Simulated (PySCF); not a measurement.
Gas-phase reaction: 3 CClF₃ ⇌ CCl₃F + 2 CF₄

Energies from PySCF, thermal terms from the rigid-rotor harmonic-oscillator model, ideal gas at 1 bar. Table values come from the NASA 1993 polynomials. † marks an energy on the PBE0/def2-TZVP geometry and frequencies; other levels use their own. CCSD(T) freezes the core. 6-31G* has spherical d functions here. All species are closed-shell singlets. CCSD(T) isn't extrapolated to the basis-set limit. The table's entry may be an old estimate for CClF₃, CCl₃F (not checked at source).

```
level                ΔH°(298 K), kJ
-------------------  --------------
table                         -27.4
BLYP/def2-TZVP†                -5.4
CCSD(T)/def2-TZVPP†           -24.6
HF/6-31G*                (withheld)
PBE/def2-SVP             (withheld)
PBE0/def2-SVP†           (withheld)
r2SCAN/def2-TZVP†        (withheld)
ωB97M-V/def2-TZVP†            -15.7
```

**Question.** Fill in the missing entries.

**Answer.** 
- HF/6-31G*, ΔH°(298 K), kJ: -34.3
- PBE/def2-SVP, ΔH°(298 K), kJ: -12.0
- PBE0/def2-SVP†, ΔH°(298 K), kJ: -18.3
- r2SCAN/def2-TZVP†, ΔH°(298 K), kJ: -12.1
